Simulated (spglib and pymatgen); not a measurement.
Space group P-1 (No. 2); a = 8.3663 Å, b = 9.1033 Å, c = 9.3511 Å, α = 73.86°, β = 72.79°, γ = 75.91°

```
atom  site  symmetry       x       y       z
----  ----  --------  ------  ------  ------
Ba      2i         1  0.0304  0.4388  0.2743
Ba      2i         1  0.4591  0.5784  0.2324
As      2i         1  0.4167  0.0873  0.1830
As      2i         1  0.0976  0.8964  0.3072
As      2i         1  0.7999  0.2644  0.0616
As      2i         1  0.2946  0.2571  0.5683
As      2i         1  0.1890  0.1761  0.9316
As      2i         1  0.6969  0.1698  0.4306
O       2i         1  0.0162  0.3144  0.0161
O       2i         1  0.3467  0.2053  0.0096
O       2i         1  0.2818  0.1860  0.3136
O       2i         1  0.3054  0.5609  0.0172
O       2i         1  0.0994  0.7390  0.2418
O       2i         1  0.2068  0.4347  0.4790
O       2i         1  0.3188  0.9187  0.2095
O       2i         1  0.1516  0.7876  0.4923
O       2i         1  0.7486  0.3133  0.2560
O       2i         1  0.5157  0.3023  0.5114
O       2i         1  0.2574  0.3146  0.7579
```

**Question.** How many optical modes are there at Γ, of which symmetry, and which show in IR and Raman spectra?

**Answer.** Point group -1, 38 atoms in the primitive cell, 114 modes. Γ = 57Ag + 57Au. Acoustic: 3Au. IR active: 54Au. Raman active: 57Ag. Silent: none. (Labels as in phonopy's character tables, standard setting.)

Structure: Materials Project mp-757280, relaxed with DFT. By spglib and pymatgen, symprec 0.01 Å.
